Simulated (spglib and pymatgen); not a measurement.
CsAgPSe3 structure problem

This cell was written in a non-standard basis with a shifted origin.

```
CsAgPSe3
1.0
   -9.70713     7.03365     4.32323
  -11.67227     8.34850    -2.22836
  -14.51845    -0.28249     5.42313
Ag Cs P Se
4 4 4 12
Direct
  0.83877   0.63456   0.64900
  0.45667   0.13456   0.14900
  0.14933   0.04704   0.42596
  0.76723   0.54704   0.92596
  0.70460   0.34262   0.30283
  0.73894   0.33898   0.77213
  0.86706   0.84262   0.80283
  0.90140   0.83898   0.27213
  0.41750   0.12845   0.67522
  0.76828   0.55315   0.39974
  0.83772   0.62845   0.17522
  0.18850   0.05315   0.89974
  0.41216   0.82696   0.53098
  0.94558   0.77287   0.04243
  0.66042   0.40873   0.53253
  0.44838   0.80867   0.24643
  0.73452   0.32696   0.03098
  0.19384   0.35464   0.04398
  0.30202   0.87293   0.82853
  0.15762   0.37293   0.32853
  0.31962   0.90873   0.03253
  0.28638   0.27287   0.54243
  0.30398   0.30867   0.74643
  0.87148   0.85464   0.54398
```

Problem. Find the space group, the conventional cell and the occupied Wyckoff positions.

Solution. Monoclinic, point group 2/m, Pearson symbol mP24; the primitive cell holds 24 atoms. Sites, in one of the equivalent choices of origin:

Space group P2₁/c (No. 14); a = 6.965 Å, b = 12.743 Å, c = 10.567 Å, α = 90.00°, β = 123.99°, γ = 90.00°

```json
[
 {"atom": "Cs", "site": "4e", "symmetry": "1", "x": "0.2635", "y": "0.6688", "z": "0.0154"},
 {"atom": "Ag", "site": "4e", "symmetry": "1", "x": "0.3178", "y": "0.4410", "z": "0.3615"},
 {"atom": "P", "site": "4e", "symmetry": "1", "x": "0.1499", "y": "0.0399", "z": "0.1123"},
 {"atom": "Se", "site": "4e", "symmetry": "1", "x": "0.2589", "y": "0.1778", "z": "0.0411"},
 {"atom": "Se", "site": "4e", "symmetry": "1", "x": "0.0073", "y": "0.0888", "z": "0.2435"},
 {"atom": "Se", "site": "4e", "symmetry": "1", "x": "0.5729", "y": "0.4204", "z": "0.2550"}
]
```

Structure: Materials Project mp-865980, relaxed with DFT. Analysis: spglib and pymatgen, 0.01 Å.
